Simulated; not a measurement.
In doubt: masses and optical values from hybrid runs of this build are listed as unsure (in some of the runs), which bears on the screening that GW takes from such a start.

The crystal is TeMoO (2H monolayer (Janus)).

The cell holds 3 atoms: 1 Mo, 1 O and 1 Te. Its edges and angles: a = 3.151 Å, b = 3.151 Å, c = 29.200 Å, α = 90.0°, β = 90.0°, γ = 120.0°. Vacuum lies along c.

```
Mo O Te
1.0
     3.15054    0.00000    0.00000
    -1.57527    2.72845    0.00000
     0.00000    0.00000   29.20000
Mo O Te
1 1 1
Direct
  0.33333 0.66667 0.51583
  0.66667 0.33333 0.55134
  0.66667 0.33333 0.44866
```

The structure was relaxed with PBEsol. The runs that relaxed it are not among those shown. Spin-orbit coupling is left out unless a run names it.

Gaps computed with an electronic-structure code without a self-energy: HSE06 0.75 eV, r2SCAN 0.35 eV and PBE0 1.44 eV.

Question: Estimate the G0W0@HSE06 gap with 6×6×1 mesh, 226 empty bands, screening to 54 eV, PAW set soft_1 files.

About 0.98 eV: on its mesh the run moves the gap from 0.75 eV by +0.22 eV. Among the scalar-relativistic levels given, HSE06 is nearest (−0.23 eV). Bands and cutoff are finite, so the gap is not at the basis limit. The miss can reach some tenths of an eV and take either sign; the mesh is an error of its own. The mesh in the plane is coarse for a sheet; gap and any exciton binding can still move on denser ones. The many-body steps are scalar-relativistic: spin-orbit coupling is not in them.

Measured cost of this study's runs, whether or not they are used above (TeMoO, 3 atoms), all on 8 threads of Arm Neoverse V1, shared host:

| run | level | k-mesh | cutoff | empty bands | screening cutoff | frequencies | wall time |
| --- | --- | --- | --- | --- | --- | --- | --- |
| SCF and bands | HSE06 | 6×6×1 | 420 eV | – | – | – | 39 s |
| SCF and bands | r2SCAN | 9×9×1 | 500 eV | – | – | – | 5.8 s |
| G0W0 | HSE06 | 6×6×1 | 420 eV | 226 | 54 eV | contour deformation | 2.3 min |
| SCF and bands | PBE0 | 6×6×1 | 420 eV | – | – | – | 37 s |

[Paths, hosts, dates, memory and timing lines, banners, echoed tables and standing remarks are left out of the program output.]

[Logs are printed without paths, hosts, clocks, repeated set-up lines and the standing remarks that a program may print on its own settings, such as how far it seeks lower states.]

[Runs of the session that timed out or met a known fault of the program may be left out.]

[Cells called generated may have been cut or substituted from an entry of the Crystallography Open Database or the Materials Project.]

[Hosts, paths, dates, database ids (printed as entryN), source tags and the programs' standing remarks are cut or masked in the printed files.]
